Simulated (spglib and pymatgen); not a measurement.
Space group P-62m (No. 189); a = b = 7.2738 Å, c = 3.5973 Å, α = β = 90.00°, γ = 120.00°

| atom | site | symmetry | x | y | z |
|---|---|---|---|---|---|
| Hf | 3g | m2m | 0.3962 | 0.3962 | 0.5000 |
| Sn | 3f | m2m | 0.0000 | 0.2691 | 0.0000 |
| Rh | 2c | -6.. | 0.3333 | 0.6667 | 0.0000 |
| Rh | 1b | -62m | 0.0000 | 0.0000 | 0.5000 |

Task: List all atoms of the conventional cell.

Result: 9 atoms, in fractional coordinates:

| atom | x | y | z |
|---|---|---|---|
| Hf | 0.0000 | 0.6038 | 0.5000 |
| Hf | 0.3962 | 0.3962 | 0.5000 |
| Hf | 0.6038 | 0.0000 | 0.5000 |
| Sn | 0.0000 | 0.2691 | 0.0000 |
| Sn | 0.2691 | 0.0000 | 0.0000 |
| Sn | 0.7309 | 0.7309 | 0.0000 |
| Rh | 0.3333 | 0.6667 | 0.0000 |
| Rh | 0.6667 | 0.3333 | 0.0000 |
| Rh | 0.0000 | 0.0000 | 0.5000 |

Coordinates from mp-1080518 of the Materials Project (computed, not measured). Worked out with spglib and pymatgen to 0.01 Å.
